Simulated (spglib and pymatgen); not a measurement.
Space group F-43m (No. 216); a = 13.4584 Å, b = 13.4584 Å, c = 13.4584 Å, α = 90.00°, β = 90.00°, γ = 90.00°

```tsv
atom	site	symmetry	x	y	z
Er	24g	2.mm	0.0609	0.2500	0.2500
Er	24f	2.mm	0.0000	0.0000	0.1886
Er	16e	.3m	0.5994	0.5994	0.5994
In	16e	.3m	0.8332	0.8332	0.8332
Rh	16e	.3m	0.3923	0.3923	0.3923
```

Question: How many optical modes are there at Γ, of which symmetry, and which show in IR and Raman spectra?

Answer: Point group -43m, 24 atoms in the primitive cell, 72 modes. Γ = 5A1 + 5E + 7T1 + 12T2. Acoustic: T2. IR active: 11T2. Raman active: 5A1 + 5E + 11T2. Silent: 7T1. (Labels as in phonopy's character tables, standard setting.)

Question: State what symmetry allows for the dielectric, piezoelectric and elastic tensors.

Answer: 
| Item | Value |
|---|---|
| Point group | -43m |
| Centre of inversion | no |
| Chiral (Sohncke) group | no |
| Spontaneous polarisation | forbidden |
| Dielectric tensor | 1 independent; non-zero ε11, ε22, ε33 |
| Piezoelectric tensor | 1 independent; non-zero d14, d25, d36 |
| Elastic tensor | 3 independent; non-zero C11, C12, C13, C22, C23, C33, C44, C55, C66 |

(Cartesian frame: a along x, b in the xy plane; Voigt indices.)

Structure: Materials Project mp-571107, relaxed with DFT. Worked out with spglib and pymatgen to 0.01 Å.
